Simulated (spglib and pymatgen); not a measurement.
```cif
data_O8Sn2Sr4
_chemical_formula_sum 'Sr4 Sn2 O8'
_space_group_name_H-M_alt 'I4/mmm'
_space_group_IT_number 139
_space_group_name_Hall '-I 4 2'
_cell_length_a 4.06418
_cell_length_b 4.06418
_cell_length_c 12.63705
_cell_angle_alpha 90.000
_cell_angle_beta 90.000
_cell_angle_gamma 90.000
loop_
_atom_site_label
_atom_site_type_symbol
_atom_site_symmetry_multiplicity
_atom_site_Wyckoff_symbol
_atom_site_fract_x
_atom_site_fract_y
_atom_site_fract_z
_atom_site_occupancy
Sr1 Sr 4 e 0.00000 0.00000 0.35382 1
Sn1 Sn 2 a 0.00000 0.00000 0.00000 1
O1 O 4 e 0.00000 0.00000 0.16336 1
O2 O 4 c 0.00000 0.50000 0.00000 1
```

Task: Compute the powder pattern for Cu Kα1 radiation (λ = 1.54056 Å).

Result: Simulated powder pattern, Cu Kα1, λ = 1.54056 Å (kinematic, ideal powder, no thermal factors, no anomalous dispersion; the 30 strongest lines at most, above 1 %, up to 2θ = 90°):

| 2θ (°) | d (Å) | I/Imax (%) | hkl |
|---|---|---|---|
| 14.00 | 6.319 | 22 | (002) |
| 22.97 | 3.869 | 3.1 | (101) |
| 30.54 | 2.925 | 100 | (103) |
| 31.09 | 2.874 | 68 | (110) |
| 42.06 | 2.146 | 16 | (105) |
| 42.49 | 2.126 | 4.5 | (114) |
| 42.90 | 2.106 | 15 | (006) |
| 44.55 | 2.032 | 36 | (200) |
| 46.93 | 1.935 | 3.8 | (202) |
| 53.93 | 1.699 | 19 | (116) |
| 54.98 | 1.669 | 39 | (213) |
| 58.37 | 1.580 | 3.1 | (008) |
| 62.93 | 1.476 | 9.0 | (215) |
| 63.57 | 1.462 | 17 | (206) |
| 64.83 | 1.437 | 11 | (220) |
| 66.70 | 1.401 | 1.2 | (222) |
| 67.62 | 1.384 | 4.6 | (118) |
| 70.96 | 1.327 | 3.8 | (109) |
| 73.35 | 1.290 | 8.4 | (303) |
| 73.65 | 1.285 | 11 | (310) |
| 76.29 | 1.247 | 5.4 | (208) |
| 80.35 | 1.194 | 2.2 | (305) |
| 80.92 | 1.187 | 8.2 | (226) |
| 87.77 | 1.111 | 4.6 | (219) |
| 88.34 | 1.106 | 5.6 | (1 0 11) |
| 89.19 | 1.097 | 9.5 | (316) |

Coordinates from mp-3376 of the Materials Project (computed, not measured). (spglib and pymatgen; tolerance 0.01 Å.)
